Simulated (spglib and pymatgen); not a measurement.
**CrCoO$_{4}$ in Cmcm**

Space group Cmcm (No. 63); a = 5.4341 Å, b = 7.9692 Å, c = 5.8685 Å, α = β = γ = 90.00°

| atom | site | symmetry | x | y | z |
|---|---|---|---|---|---|
| Cr | 4c | m2m | 0.0000 | 0.6410 | 0.2500 |
| Co | 4a | 2/m.. | 0.0000 | 0.0000 | 0.0000 |
| O | 8f | m.. | 0.0000 | 0.2358 | 0.5261 |
| O | 8g | ..m | 0.2341 | 0.0193 | 0.2500 |

Problem. What layers does a cut along (100) meet, and what is the surface unit cell?

Solution. Surface mesh 5.869 Å × 7.969 Å, angle 90.0°, area 46.77 Å². The stacking repeats (up to a lateral shift) every 2.717 Å. Layers (atoms within 0.1 Å grouped), per mesh:

```
layer  height (Å)       atoms  formal charge  gap to next (Å)
-----  ----------  ----------  -------------  ---------------
1            0.00  Co2 Cr2 O4             +8             1.27
2            1.27          O2             -4             0.17
3            1.44          O2             -4             1.27
```

With formal charges Cr +6, Co +2, O -2: the layers are charged, but a repeat unit that starts at layer 3 has no dipole, Tasker type II (non-polar for that cut).

Structure: Materials Project mp-18788, relaxed with DFT. Worked out with spglib and pymatgen to 0.01 Å.
